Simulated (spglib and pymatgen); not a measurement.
Simulated powder pattern, Cu Kα1, λ = 1.54056 Å (kinematic, ideal powder, no thermal factors, no anomalous dispersion; the 14 strongest lines at most, above 1 %, up to 2θ = 90°):

```tsv
2θ (°)	I/Imax (%)
14.97	44
21.45	40
28.57	25
30.21	21
33.96	44
34.10	32
34.28	34
35.84	97
36.07	100
49.25	18
52.97	17
54.51	25
61.85	38
62.31	16
```

Task: To which candidate does the pattern belong?
A. KLiZnO2, C2/m (No. 12), a = 10.9648 Å, b = 3.3871 Å, c = 8.3350 Å, α = γ = 90.00°, β = 120.07°
B. KLi6IrO6, R-3m, hexagonal axes (No. 166), a = b = 8.2868 Å, c = 7.2173 Å, α = β = 90.00°, γ = 120.00°
C. Li3Zn2SbO6, C2/m (No. 12), a = 5.3198 Å, b = 9.1707 Å, c = 5.2708 Å, α = γ = 90.00°, β = 110.29°
D. KLiZn3O4, Cm (No. 8), a = 11.7213 Å, b = 3.3639 Å, c = 8.2771 Å, α = γ = 90.00°, β = 134.42°

Result: D, KLiZn3O4, Cm (No. 8), a = 11.7213 Å, b = 3.3639 Å, c = 8.2771 Å, α = γ = 90.00°, β = 134.42°

Other candidates: Li3Zn2SbO6, DFT-relaxed, Materials Project mp-557328; KLiZnO2, DFT-relaxed, Materials Project mp-551092; KLi6IrO6, DFT-relaxed, Materials Project mp-14466.

Coordinates from mp-1223469 of the Materials Project (computed, not measured). By spglib and pymatgen, symprec 0.01 Å.
